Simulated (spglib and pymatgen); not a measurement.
Film: BIr, P-6m2 (No. 187), a = b = 3.0421 Å, c = 2.7030 Å, α = β = 90.00°, γ = 120.00°.

Substrate: Si, Fd-3m, origin choice 1 (No. 227), a = b = c = 5.4437 Å, α = β = γ = 90.00°; face (111).

Find a small coincidence cell for low-index faces of BIr on Si (111), and its misfit.

Several could match; the one computed here: lattice matching after Zur and McGill, cells up to 250 Å², about 3 % in length and 1 % in angle, strain as put on the film; geometry alone, chemistry at the interface ignored.

| film face | film meshes | substrate meshes | area (Å²) | side 1 (Å) | side 2 (Å) | angle (°) | strain 1 (%) | strain 2 (%) |
|---|---|---|---|---|---|---|---|---|
| (001) | 19 | 12 | 154.0 | 13.33 | 13.33 | 60.0 | +0.6 | +0.6 |
| (100) | 25 | 16 | 205.3 | 13.33 | 15.40 | 90.0 | -1.3 | +1.2 |
| (110) | 15 | 16 | 205.3 | 13.33 | 15.40 | 90.0 | -1.3 | -2.6 |
| (101) | 9 | 8 | 102.7 | 7.70 | 13.88 | 73.9 | +2.0 | -2.3 |

Si: Coordinates from mp-149 of the Materials Project (computed, not measured).

Structure: Materials Project mp-1183252, relaxed with DFT. Worked out with spglib and pymatgen to 0.01 Å.
